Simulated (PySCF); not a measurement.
Gas-phase reaction: 2 (CH3)3SiF + Si2H6 → 4 SiH4 + 3 C2H2 (acetylene) + 2 HF

Energies from PySCF, thermal terms from the rigid-rotor harmonic-oscillator model, ideal gas at 1 bar. † marks an energy on the PBE0/def2-TZVP geometry and frequencies; other levels use their own. All species are closed-shell singlets.

PBE/def2-TZVP† gives ΔH°(298 K) = 1366 kJ.

What do ωB97M-V/def2-TZVP†, PBE0/def2-TZVP, BLYP/def2-TZVP† give?

ωB97M-V/def2-TZVP†: 1375 kJ; PBE0/def2-TZVP: 1427 kJ; BLYP/def2-TZVP†: 1185 kJ. For scale, ΔH°(298 K) is 1366 kJ at this level, 1375 kJ at ωB97M-V/def2-TZVP†, and runs from 1185 to 1586 kJ over the 17 levels computed.
